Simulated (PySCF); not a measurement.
Gas-phase reaction: 2 SiF₄ + 3 Si₂H₆ = 2 SiH₃F + 6 SiH₂F

Computed with PySCF and rigid-rotor harmonic-oscillator thermochemistry at 1 bar. † marks an energy on the PBE0/def2-TZVP geometry and frequencies. MP2 and CCSD(T) freeze the core. Open shells (unrestricted): SiH₂F (multiplicity 2); the rest are closed-shell singlets. B3LYP is the form with VWN-RPA correlation. SiH₂F: computed as isolated molecules; such fragments, hydroxides, amides, oligomers or adducts are transient or little studied in the gas. MP2 isn't extrapolated to the basis-set limit; its ΔH°(298 K) is 1140.2 kJ in def2-SVP and 1167.3 kJ in def2-TZVPP. CCSD(T) isn't extrapolated to the basis-set limit; its ΔH°(298 K) is 1147.5 kJ in def2-SVP and 1186.8 kJ in def2-TZVPP. The harmonic model lacks anharmonicity and excited electronic states, which grow with temperature; levels with a mode under 35 cm⁻¹ are left out. Internal rotation in Si₂H₆ is treated as a harmonic vibration of one conformer, which makes the entropy rough.

```json
[
 {"level": "B3LYP/def2-TZVP†", "ΔE electronic, kJ": "1109", "ΔH°(298 K), kJ": "1086", "ΔS°(298 K), J/K": "587", "ΔG°(2500 K), kJ": "-247"},
 {"level": "CCSD(T)/def2-SVP†", "ΔE electronic, kJ": "1171", "ΔH°(298 K), kJ": "1148", "ΔS°(298 K), J/K": "587", "ΔG°(2500 K), kJ": "-185"},
 {"level": "HF/def2-TZVP†", "ΔE electronic, kJ": "933", "ΔH°(298 K), kJ": "910", "ΔS°(298 K), J/K": "587", "ΔG°(2500 K), kJ": "-423"},
 {"level": "M06-2X/def2-TZVP†", "ΔE electronic, kJ": "1163", "ΔH°(298 K), kJ": "1140", "ΔS°(298 K), J/K": "587", "ΔG°(2500 K), kJ": "-192"},
 {"level": "MP2/def2-TZVPP†", "ΔE electronic, kJ": "1190", "ΔH°(298 K), kJ": "1167", "ΔS°(298 K), J/K": "587", "ΔG°(2500 K), kJ": "-165"},
 {"level": "PBE/def2-TZVP†", "ΔE electronic, kJ": "1134", "ΔH°(298 K), kJ": "1111", "ΔS°(298 K), J/K": "587", "ΔG°(2500 K), kJ": "-222"},
 {"level": "PBE0/def2-SVP†", "ΔE electronic, kJ": "1177", "ΔH°(298 K), kJ": "1154", "ΔS°(298 K), J/K": "587", "ΔG°(2500 K), kJ": "-179"},
 {"level": "r2SCAN/def2-TZVP†", "ΔE electronic, kJ": "1152", "ΔH°(298 K), kJ": "1129", "ΔS°(298 K), J/K": "587", "ΔG°(2500 K), kJ": "-203"},
 {"level": "LDA/def2-TZVP†", "ΔE electronic, kJ": "1303", "ΔH°(298 K), kJ": "1280", "ΔS°(298 K), J/K": "587", "ΔG°(2500 K), kJ": "-52"}
]
```
ΔH° is lowest at HF/def2-TZVP† and highest at LDA/def2-TZVP†. No reference value is set beside these.
